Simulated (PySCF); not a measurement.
Gas-phase reaction: BH2Cl + BCl + 4 ClF → 2 BHF2 + 6 Cl

Method: PySCF energies plus ideal-gas RRHO corrections (1 bar). † marks an energy on the PBE0/def2-TZVP geometry and frequencies. CCSD(T) freezes the core. Open shells (unrestricted): Cl (multiplicity 2); the rest are closed-shell singlets. Spin-orbit splitting is ignored; it lowers the true energy and changes the entropy of Cl. B3LYP is the form with VWN-RPA correlation. BH2Cl: computed as isolated molecules; such fragments, hydroxides, amides, oligomers or adducts are transient or little studied in the gas. CCSD(T) isn't extrapolated to the basis-set limit.

CCSD(T)/def2-TZVPP† gives ΔH°(298 K) = -671 kJ.

### Question
What do B3LYP/def2-TZVP†, ωB97X-V/def2-TZVP†, PBE0/def2-QZVP† give?

### Answer
B3LYP/def2-TZVP†: -648 kJ; ωB97X-V/def2-TZVP†: -603 kJ; PBE0/def2-QZVP†: -603 kJ. For scale, ΔH°(298 K) is -671 kJ at this level, -579 kJ at ωB97M-V/def2-TZVP†, and runs from -1232 to -244 kJ over the 20 levels computed.
